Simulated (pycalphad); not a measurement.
# Effect of W content in Al-W

Source of the numbers: pycalphad with the COST 507 light-alloy database (1999); pressure 1 atm. The database dates from 1999; later assessments differ in places, in temperatures and in the compounds included. Phase fractions are per mole of atoms.

Task: One of these alloys has its liquidus at 1520 K, its solidus at 934 K, and holds AL12W 0.62, FCC_A1 0.38 at 800 K. Which?
A) Al-1.2W (at.%)
B) Al-3.6W (at.%)
C) Al-4.8W (at.%)

Result: C, Al-4.8W (at.%). The others: Al-1.2W (at.%), liquidus 1343, solidus 934; Al-3.6W (at.%), liquidus 1487, solidus 934

Database names, with the compositions (at.%) that they take in these runs: AL12W: Al 92 W 8. FCC_A1 is fcc.
